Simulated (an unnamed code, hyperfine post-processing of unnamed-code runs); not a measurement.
# A contact shift by hand: 7Li in Li2MnSiO5

A spin-polarised calculation (DFT, r2SCAN, plane-wave PAW, default files (PAW set soft_2), collinear spin, scalar-relativistic; the unnamed code) with all Mn moments parallel (S = 1.5 each) puts a spin density ρ↑ − ρ↓ of 0.01892 e/Å³, counted along the moments, at one Li nucleus (4 Mn through links of 91° (4) and 115° (2)). Take g = 2, spin-only moments and Θ = 0 K (a pure Curie law); γ/2π of 7Li is 16.5483 MHz/T.

**Task.** Find the contact field, the hyperfine constant and the contact shift at 298 K and 270 K, supposing that the crystal is a paramagnet with these local moments at both.

1. A spin density ρ_s carries a moment density μB ρ_s, and the contact field is B_c = (2μ₀/3) μB ρ_s. For 1 e/Å³ that is 7.769 T, so B_c = 0.147 T.

2. With H = A S·I summed over the ions, A = γB_c/(2πS) = 16.5483 × 0.147 / 1.5 = 1.62 MHz.

3. In a field B0 the paramagnet reaches only a fraction of saturation, M/M_sat = g μB (S + 1) B0 / [3 k_B (T − Θ)]. At 298 K this is 3.7568e-03 per tesla, or 1.77 % at 4.7 T.

4. The shift is that fraction of B_c over B0, so B0 drops out: δ = 0.147 × 3.7568e-03 × 10⁶ = 552 ppm at 298 K.

5. At 270 K it scales by (298 − Θ)/(270 − Θ) = 1.104, to 610 ppm.

6. The sign says that the spin at the nucleus is parallel to the Mn moments, as where half-filled orbitals delocalise onto the site. Over this level and the 2 others of the session's ladder with the same moment and an open gap (any hybrids aside), the field runs from 0.147 to 0.194 T. Orbital and pseudocontact parts are not included.

Measured cost of this study's runs, whether or not they are used above (unnamed code, Li2MnSiO5, 18 atoms), all on 4 threads of Intel Xeon Platinum 8375C at 2.90GHz (Ice Lake), shared host:

| run | level | k-mesh | cutoff | runs | wall time |
| --- | --- | --- | --- | --- | --- |
| relaxation of atoms and fields at the nuclei | r2SCAN, spin-polarised | 4×4×5 | 500 eV | 1 | 54 s |
| SCF and fields at the nuclei | r2SCAN, spin-polarised | 4×4×6 | 500 eV | 2 | 29 to 46 s each |
| SCF and fields at the nuclei | PBEsol+U, spin-polarised | 4×4×6 | 420 eV | 1 | 18 s |
| SCF and fields at the nuclei | PBEsol, spin-polarised | 4×4×6 | 420 eV | 1 | 16 s |
| SCF and fields at the nuclei (altered settings) | r2SCAN, spin-polarised | 4×4×6 | 350 eV | 1 | 37 s |

[Hosts, paths, dates, database ids (printed as entryN), source tags and the programs' standing remarks are cut or masked in the printed files.]
